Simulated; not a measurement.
# What CaSe2 (built on the sites of a database entry of BaO2) distorts into

Aim: this structure of CaSe2 (built on the sites of a database entry of BaO2) is to be tested for unstable modes, and one is followed downhill.

Calculated with an electronic-structure code; DFT PBE+D3(BJ), scalar-relativistic, plane waves, PAW.

Report form: the programs' logs are mostly left out.

The structure was built from a prototype and need not be the compound's stable phase.

**1. Starting point**

Symmetry: I4/mmm, No. 139, tetragonal system. The conventional cell has a = 3.904 Å, b = 3.904 Å, c = 9.908 Å, α = 90.00°, β = 90.00°, γ = 90.00°. Nearest to Ca lie 10 Se at 3.02 to 3.73 Å. Se has 1 Se at 2.46 Å and 5 Ca at 3.02 to 3.73 Å nearest. Farther neighbours and most contacts between anions are not listed.

**2. Response at finite wavevector**

The cell comes from relaxations at this level that are not shown. Stability and thermal properties need the whole zone. Linear response on a 2×2×2 q mesh gives force constants as far as a supercell of that size would.

input.yaml

```yaml
crystal:
  lattice:
    - [-1.9521082189, 1.9521082189, 4.9542337987]
    - [1.9521082189, -1.9521082189, 4.9542337987]
    - [1.9521082189, 1.9521082189, -4.9542337987]
  atoms:
    - { symbol: Ca, position: [0.0, 0.0, 0.0] }
    - { symbol: Se, position: [0.3759413487, 0.3759413487, 0.0] }
    - { symbol: Se, position: [0.6240586513, 0.6240586513, 0.0] }
kpoints:
  mp_grid: { grid: [12, 12, 12] }
hamiltonian:
  xc: pbe
  dispersion: d3bj
scf:
  occupations: { method: gaussian, width: 0.01 }
output:
  eigenvalues: true
phonons:
  method: dfpt
  qmesh: [2, 2, 2]
  temperatures: { t_max: 1000, t_step: 50 }
  qpath:
    path:
      - [[0.0, 0.0, 0.0], [0.0, 0.0, 0.5], [0.25, 0.25, 0.25], [0.0, 0.5, 0.0], [0.0, 0.0, 0.0], [0.5, 0.5, -0.5], [0.28881457, 0.71118543, -0.28881457]]
      - [[-0.28881457, 0.28881457, 0.28881457], [0.0, 0.0, 0.0]]
      - [[0.0, 0.0, 0.5], [-0.07762914, 0.07762914, 0.5]]
      - [[0.5, 0.5, -0.07762914], [0.5, 0.5, -0.5]]
    npoints: 10
```

The run is started by

```
$ dft run input.yaml --threads 4 --pin off --max-ram 7168MiB --backend cpu --events-out ev --progress --plain --runs-dir out
```

Elapsed: 22 min, on 4 threads of Arm Neoverse N1, shared host; peak memory 4.7 GiB.

This step gave:

```yaml
gap_on_the_k_mesh: 0.1676 eV
volume_per_atom: 25.17 Å³
sum_rule_residual_before_enforcement: 7.80e-5 eV/Å²
lowest_frequency_on_the_path: -58.30 cm⁻¹
point_group: 4/mmm
highest_frequency_on_the_path_or_at_a_solved_wavevector: 263.1 cm⁻¹
highest_optical_mode_at_the_zone_centre_no_lo_to_term: 249.3 cm⁻¹
lowest_optical_zone_centre_mode: -18.37 cm⁻¹
lowest_mode_on_the_q_mesh_acoustic_modes_at_gamma_apart: -58.3 cm⁻¹
```

Frequencies (cm⁻¹) solved at each irreducible wavevector; negative means imaginary. Frequencies by wavevector, by row:

```csv
q in reciprocal lattice units,star,mode 1,mode 2,mode 3,mode 4,mode 5,mode 6,mode 7,mode 8,mode 9
0 0 0,1,-18.4,-18.4,0,0,0,145.9,164.6,164.6,249.3
0 0 -0.5,2,56.8,86.8,89.3,98.9,100.6,107.8,190.4,192.9,240.9
0 -0.5 0,4,-58.3,61.7,67.1,71.4,129.2,133.8,159.9,211.3,263.1
-0.5 -0.5 -0.5,1,-34.5,-34.5,40.3,40.3,72.3,145.6,166.3,166.3,250.1
```

Interpolated from a 2×2×2 q mesh, rough between the solved points, with the LO-TO term (at Γ the limit along the path; where Γ stands inside the path, tables give the limit on arrival). Phonon branches along the path, in cm⁻¹:

```csv
point,branch 1,branch 2,branch 3,branch 4,branch 5,branch 6,branch 7,branch 8,branch 9
Γ,-18,-18,0,0,0,146,165,213,249
halfway,-30,63,73,74,105,128,190,192,251
X,57,87,89,99,101,108,190,193,241
halfway,58,85,86,98,104,108,191,193,241
P,59,83,83,98,107,107,192,192,241
halfway,59,66,73,83,108,125,179,202,250
N,-58,62,67,71,129,134,160,211,263
halfway,-46,-19,46,76,96,136,164,211,254
Γ,-18,-18,0,0,0,147,165,208,249
halfway,-47,-47,46,46,51,159,166,166,250
M,-34,-34,40,40,72,146,166,166,250
halfway,-9,33,62,72,78,135,163,190,251
S,-54,63,65,76,123,135,160,209,260
jump to S0,-54,63,65,76,123,135,160,209,260
halfway,-49,-28,48,82,106,136,163,214,257
Γ,-18,-18,0,0,0,146,165,213,249
jump to X,57,87,89,99,101,108,190,193,241
halfway,58,86,91,93,105,107,190,193,241
R,59,85,86,94,104,109,189,194,242
jump to G′,59,85,86,94,104,109,189,194,242
halfway,49,56,68,74,89,126,178,188,250
M,-34,-34,40,40,72,146,166,166,250
```

Symmetry leaves 4 wavevectors to solve. The lowest mode among them, the acoustic zeros apart, lies at q = (0, -0.5, 0) and is imaginary, 58.3i cm⁻¹, so the energy falls along it.

**3. The mode frozen in, largest atomic shift 0 Å**

The mode followed lies at q = (-0.5, -0.5, -0.5) with frequency 34.5i cm⁻¹ and is 2-fold degenerate, one of the unstable modes though not the softest. At small amplitude the distorted cell has space group no. 59 by a symmetry search on the positions. The undistorted cell that holds it gives the zero of energy on the same k mesh.

System of this step: CaSe2 (built on the sites of a database entry of BaO2). The structure is tetragonal, space group I4/mmm (No. 139). Conventional cell: a = 3.904 Å, b = 3.904 Å, c = 9.908 Å, α = 90.00°, β = 90.00°, γ = 90.00°. Nearest to Ca lie 10 Se at 3.02 to 3.73 Å. Nearest to Se lie 1 Se at 2.46 Å and 5 Ca at 3.02 to 3.73 Å. Farther neighbours and most contacts between anions are not listed.

input.yaml

```yaml
crystal:
  lattice:
    - [0.0, -3.9042164378, 0.0]
    - [-3.9042164378, 0.0, 0.0]
    - [0.0, 0.0, -9.9084675973]
  atoms:
    - { symbol: Ca, position: [0.5, 0.5, 0.5] }
    - { symbol: Ca, position: [0.0, 0.0, 0.0] }
    - { symbol: Se, position: [0.5, 0.5, 0.1240586513] }
    - { symbol: Se, position: [1.0, 1.0, 0.6240586513] }
    - { symbol: Se, position: [0.0, 0.0, 0.3759413487] }
    - { symbol: Se, position: [0.5, 0.5, 0.8759413487] }
kpoints:
  mp_grid: { grid: [8, 8, 4] }
hamiltonian:
  xc: pbe
  dispersion: d3bj
scf:
  occupations: { method: gaussian, width: 0.01 }
output:
  forces: true
  stress: true
  eigenvalues: true
```

It took 9.7 s on 4 threads; peak memory 0.61 GiB; 37 s of CPU time.

Numbers from this step:

```yaml
pressure: 0.002482 GPa
gap_on_the_k_mesh: 0.1642 eV
energy_from_the_undistorted_cell: 0 meV/atom
```

The run ends at a pressure of 0.00 GPa, with forces up to 0.0028 eV/Å.

**4. The mode frozen in, largest atomic shift 0.6 Å**

The atoms are moved along the unstable eigenvector, the largest shift by 0.6 Å, with the cell fixed.

input.yaml, the sections that differ from step 3:

```yaml
crystal:
  lattice:
    - [0.0, -3.9042164378, 0.0]
    - [-3.9042164378, 0.0, 0.0]
    - [0.0, 0.0, -9.9084675973]
  atoms:
    - { symbol: Ca, position: [0.5, 0.3575391481, 0.5] }
    - { symbol: Ca, position: [0.0, 0.1424608519, 0.0] }
    - { symbol: Se, position: [0.5, 0.6536800046, 0.1240586513] }
    - { symbol: Se, position: [1.0, 0.8463199954, 0.6240586513] }
    - { symbol: Se, position: [0.0, -0.1536800046, 0.3759413487] }
    - { symbol: Se, position: [0.5, 0.6536800046, 0.8759413487] }
# kpoints, hamiltonian, scf, output: as in step 3
```

Wall time 16 s (4 threads); peak memory 0.72 GiB.

This step gave:

* pressure: 0.6220 GPa
* gap on the k-mesh: 0 eV
* energy from the undistorted cell: -14.40 meV/atom

The energy, extrapolated to zero smearing, is -14.40 meV/atom against the undistorted cell.

The run ends at a pressure of 0.62 GPa, with forces up to 0.21 eV/Å.

**5. Energy along the mode, all amplitudes (two of the runs are shown above)**

An imaginary frequency means negative curvature, so the energy should fall and then rise again as anharmonic terms take over.

Numbers from this step:

```
depth at the lowest point sampled  : 14.40 meV/atom
largest atomic shift at that point : 0.6 Å
```

Table of energy from the parent by largest atomic shift:

```csv
largest atomic shift (Å),energy from the parent (meV/atom)
0.000,0
0.040,-0.225
0.080,-0.882
0.140,-2.57
0.220,-5.69
0.320,-9.90
0.450,-13.9
0.600,-14.4
```

Displacement at unit largest shift by atom:

```csv
atom,x (Å),y (Å),z (Å),size
Ca1,0.93,0.00,0.00,0.93
Ca2,-0.93,0.00,0.00,0.93
Se3,-1.00,0.00,0.00,1.00
Se4,1.00,0.00,0.00,1.00
Se5,1.00,0.00,0.00,1.00
Se6,-1.00,0.00,0.00,1.00
```

The lowest of the steps tried is the last one, at 0.6 Å, 14.4 meV/atom below the parent; the bottom of the well need not coincide with a step.

**6. Relaxation from the frozen mode**

Starting from the lowest point found, all atoms and the cell are let go, so that strain and other modes of the same symmetry can join in.

Changes to input.yaml since step 4:

```diff
@@ -23 +23,6 @@
   eigenvalues: true
+relax:
+  adjacent_minimum: "off"
+  f_tol: 0.002
+  max_steps: 120
+  cell: { stress_tol: 0.03 }
```

The job ended after 1.7 min (4 threads; peak memory 0.76 GiB).

Step by step:

```csv
step,energy less that of the first step (eV),largest force component (eV/Å),pressure (GPa),volume (Å³)
1,0.0000,0.2057,0.62,151.03
2,-0.0066,0.0191,-0.26,152.45
3,-0.0095,0.0030,0.00,151.58
4,-0.0096,0.0026,0.01,151.62
5,-0.0096,0.0009,0.00,151.69
6*,-0.0096,0.0009,0.00,151.69
```

Relaxation steps marked * repeat the geometry before them on a plane-wave basis chosen anew for their cell, so energy and pressure can jump there.

The run keeps the 8 symmetry operations that it works with, so distortions that break them were not tested.

```csv
cell as run,before,after,change
a (Å),3.904,3.896,-0.2 %
b (Å),3.904,3.922,+0.5 %
c (Å),9.908,9.928,+0.2 %
volume (Å³/atom),25.17,25.28,+0.4 %
```

The atoms that moved most (Å, as changes of fractional coordinates times the final cell):

```csv
atom,dx,dy,dz,length
Se4,-0.026,0.000,-0.010,0.028
Se5,-0.026,0.000,0.010,0.028
Se6,0.026,0.000,0.010,0.028
Se3,0.026,0.000,-0.010,0.028
```

The relaxed structure:

```xyz
6
Lattice="0.0000 -3.8956 0.0000 -3.9222 0.0000 0.0000 0.0000 0.0000 -9.9279" Properties=species:S:1:pos:R:3 pbc="T T T"
Ca   -1.4016   -1.9478   -4.9639
Ca   -0.5595    0.0000    0.0000
Se   -2.5378   -1.9478   -1.2418
Se   -3.3456   -3.8956   -6.2058
Se    0.5767    0.0000   -3.7221
Se   -2.5378   -1.9478   -8.6860
```

This step gave:

| Item | Value |
| --- | --- |
| pressure | -7.44e-4 GPa |
| volume per atom | 25.28 Å³ |

The distorted start has space group Pmmn; the relaxation ends in Pmmn.

**7. The new phase in its own primitive cell**

The relaxed structure is symmetrised, reduced to its primitive cell and relaxed tightly, as its phonons need.

input.yaml

```yaml
crystal:
  lattice:
    - [3.8955817136, 0.0, 0.0]
    - [0.0, 9.9278718468, 0.0]
    - [0.0, 0.0, 3.9222347604]
  atoms:
    - { symbol: Ca, position: [0.5, 0.5, 0.392642008] }
    - { symbol: Ca, position: [0.0, 0.0, 0.607357992] }
    - { symbol: Se, position: [0.5, 0.1250862641, 0.1029707132] }
    - { symbol: Se, position: [0.0, 0.6250862641, 0.8970292868] }
    - { symbol: Se, position: [0.0, 0.3749137359, 0.8970292868] }
    - { symbol: Se, position: [0.5, 0.8749137359, 0.1029707132] }
kpoints:
  mp_grid: { grid: [8, 4, 8] }
hamiltonian:
  xc: pbe
  dispersion: d3bj
scf:
  occupations: { method: gaussian, width: 0.01 }
output:
  forces: true
  stress: true
  eigenvalues: true
relax:
  adjacent_minimum: "off"
  f_tol: 0.001
  max_steps: 60
  cell: { stress_tol: 0.01 }
```

It took 37 s on 4 threads; peak memory 0.75 GiB.

Little changed from the start: no atom moved by 0.005 Å and no cell edge by 0.1 %.

The largest force component left is 0.87 meV/Å and the pressure is -0.001 GPa, within the tolerances set. The cell now holds 25.28 Å³/atom.

**8. Modes of the new phase, k-mesh 8×4×8**

A relaxed structure may still be a saddle point, so its zone-centre modes are computed. No field response is asked, since the mesh shows no gap.

Changes to input.yaml since step 7:

```diff
@@ -20,9 +20,4 @@
 output:
-  forces: true
-  stress: true
   eigenvalues: true
-relax:
-  adjacent_minimum: "off"
-  f_tol: 0.001
-  max_steps: 60
-  cell: { stress_tol: 0.01 }
+phonons:
+  method: dfpt
```

The job ended after 4.3 min (4 threads; peak memory 2.3 GiB; 17 min of CPU time).

Numbers from this step:

- sum-rule residual before enforcement: 4.78e-5 eV/Å²
- point group: mmm
- highest optical mode at the zone centre (no LO-TO term): 238.0 cm⁻¹
- lowest optical zone-centre mode: -33.33 cm⁻¹

Without the LO-TO term. Patterns of degenerate modes are one choice out of their space. Modes at Γ, with each element's share of the kinetic energy (negative means imaginary):

```csv
mode,frequency (cm⁻¹),symmetry,Ca %,Se %
1,-33.3,B2g,17,83
2,0.0,acoustic,20,80
3,0.0,acoustic,20,80
4,0.0,acoustic,20,80
5,28.4,not assigned,0,100
6,28.4,not assigned,21,79
7,33.8,Au,0,100
8,64.6,B2u,2,98
9,73.5,B3g,7,93
10,84.9,B3g,8,92
11,136.4,B2u,77,23
12,142.8,B3g,86,14
13,159.5,B3u,80,20
14,160.9,B2g,83,17
15,167.5,Ag,78,22
16,168.1,B1u,80,20
17,230.3,Ag,0,100
18,238.0,B1u,0,100
```

Displacements in mode 1 (-33.3 cm⁻¹), the largest set to 1:
```
Ca1 -0.90  0.00  0.00
Ca2  0.90  0.00  0.00
Se3  1.00  0.00  0.00
Se4 -1.00  0.00  0.00
Se5 -1.00  0.00  0.00
Se6  1.00  0.00  0.00
```

Displacements in mode 18 (238.0 cm⁻¹), the largest set to 1:
```
Ca1  0.00  0.00 -0.04
Ca2  0.00  0.00 -0.04
Se3  0.00  1.00  0.01
Se4  0.00 -1.00  0.01
Se5  0.00  1.00  0.01
Se6  0.00 -1.00  0.01
```

Before it was imposed, the acoustic sum rule was missed by 4.8e-5 eV/Å². Small misses are needed for a sound result but don't prove that mesh and cutoff are converged. The lowest optical mode is imaginary, 33.3i cm⁻¹, so the energy falls along it.

**9. Results**

* unstable mode of the parent: q = (-0.5, -0.5, -0.5), 34i cm⁻¹
* depth at the lowest point sampled: 14.4 meV/atom
* largest atomic shift at that point: 0.6 Å
* space group reached (within 0.01 Å): Pmmn
* energy gained over the parent (first relaxation, on the mesh of the frozen mode): 16.0 meV/atom
* volume per atom, phase reached: 25.3 Å³
* lowest optical zone-centre mode, phase reached: -33.3 cm⁻¹
* highest optical mode at the zone centre (no LO-TO term), phase reached: 238 cm⁻¹

What this shows: Along this mode the structure falls into Pmmn, 16.0 meV/atom below the parent. At the parent's cell the well is 14.40 meV/atom deep on the steps tried, with its lowest point at a shift of 0.6 Å. That is the last step tried, so the steps alone don't bracket the bottom of the well. Relaxing atoms and cell changes the gain by +1.61 meV/atom against the lowest step (energies at zero smearing). The new phase still has an imaginary mode at the zone centre of its cell, so it is a saddle point on the way to a lower structure. Of the 3 patterns followed to their end from this parent, this one ends 89.8 meV/atom above the lowest, C2/c. Each path keeps the symmetry of its pattern, so a lower phase may lie along a pattern not tried. The q mesh stands for a supercell only 7.8 Å across, so branches between the solved wavevectors are rough. With no gap, or one that is small against the smearing, the frequencies hang on the k mesh and the smearing, most of all near Kohn anomalies. The program warns that the interpolation holds no quadrupole term, so branches close to Γ can be off in this crystal. A semilocal functional can close a gap that the real compound would have, so the metallic treatment may be an artefact of the level. In the phonons the program treats the change of the C6 weights of the dispersion term with coordination only in part. The starting cell was built on a prototype and not taken from a measurement, so the phase need not exist.

[Logs are printed without paths, hosts, clocks, repeated set-up lines and the standing remarks that a program may print on its own settings, such as how far it seeks lower states.]

[Hosts, paths, dates, database ids (printed as entryN), source tags and the programs' standing remarks are cut or masked in the printed files.]
